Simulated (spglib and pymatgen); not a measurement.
Simulated powder pattern, Co Kα, λ = 1.79026 Å (kinematic, ideal powder, no thermal factors, no anomalous dispersion; the 14 strongest lines at most, above 1 %, up to 2θ = 90°):

```
2θ (°)  I/Imax (%)
------  ----------
17.42           27
33.70           15
35.25          100
40.93           29
44.79           21
54.02          9.8
59.27           46
62.28          8.4
69.94          2.0
70.87           40
74.54          9.3
77.25          4.2
84.35          4.4
88.73          7.1
```

Q: Which structure gives this pattern?
A. Ti4Bi2O11, C2/m (No. 12), a = 14.7243 Å, b = 3.7821 Å, c = 10.1587 Å, α = γ = 90.00°, β = 132.78°
B. Ti(SeO3)2, P2₁/c (No. 14), a = 4.7643 Å, b = 8.3411 Å, c = 6.7997 Å, α = γ = 90.00°, β = 110.73°
C. Sm2Ti2O7, Fd-3m, origin choice 1 (No. 227), a = b = c = 10.2410 Å, α = β = γ = 90.00°
D. Sm3FeO6, Cmc2₁ (No. 36), a = 9.0676 Å, b = 11.3705 Å, c = 5.5505 Å, α = β = γ = 90.00°

A: C, Sm2Ti2O7, Fd-3m, origin choice 1 (No. 227), a = b = c = 10.2410 Å, α = β = γ = 90.00°

Other candidates: Ti4Bi2O11, DFT-relaxed, Materials Project mp-28962; Ti(SeO3)2, DFT-relaxed, Materials Project mp-29260; Sm3FeO6, DFT-relaxed, Materials Project mp-1105484.

Structure: Materials Project mp-3335, relaxed with DFT. (spglib and pymatgen; tolerance 0.01 Å.)
